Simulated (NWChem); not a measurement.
```tsv
	SMILES	formula	geometry optimised at
A	c1[nH]ncc1	C3H4N2	PBE0/def2-SVP
B	c1c[nH]cn1	C3H4N2	PBE0/def2-SVP
C	C/C=N/C#N	C3H4N2	PBE0/def2-SVP
D	C1=NCN=C1	C3H4N2	PBE0/def2-SVP
```

Problem. Rank by dipole moment, lowest first, as NWChem gives it at B3LYP/def2-TZVP. Flexible species stand in one conformer each, which need not be the lowest.

Solution. D (1.22 D), A (2.29 D), B (3.76 D), C (5.53 D)
